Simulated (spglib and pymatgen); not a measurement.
Space group Cmme (No. 67); a = 7.627 Å, b = 11.550 Å, c = 5.466 Å, α = 90.00°, β = 90.00°, γ = 90.00°

```json
[
 {"atom": "Ba", "site": "4g", "symmetry": "mm2", "x": "0.0000", "y": "0.2500", "z": "0.4361"},
 {"atom": "Zr", "site": "4a", "symmetry": "222", "x": "0.2500", "y": "0.0000", "z": "0.0000"},
 {"atom": "F", "site": "16o", "symmetry": "1", "x": "0.3077", "y": "0.1264", "z": "0.2482"},
 {"atom": "F", "site": "8m", "symmetry": "m..", "x": "0.0000", "y": "0.0653", "z": "0.1580"}
]
```

Question: Decompose the zone-centre vibrations into irreducible representations and say which are IR or Raman active.

Answer: Point group mmm, 16 atoms in the primitive cell, 48 modes. Γ = 6Ag + 5B1g + 6B2g + 7B3g + 4Au + 7B1u + 7B2u + 6B3u. Acoustic: B1u + B2u + B3u. IR active: 6B1u + 6B2u + 5B3u. Raman active: 6Ag + 5B1g + 6B2g + 7B3g. Silent: 4Au. (Labels as in phonopy's character tables, standard setting.)

Coordinates from mp-8232 of the Materials Project (computed, not measured). By spglib and pymatgen, symprec 0.01 Å.
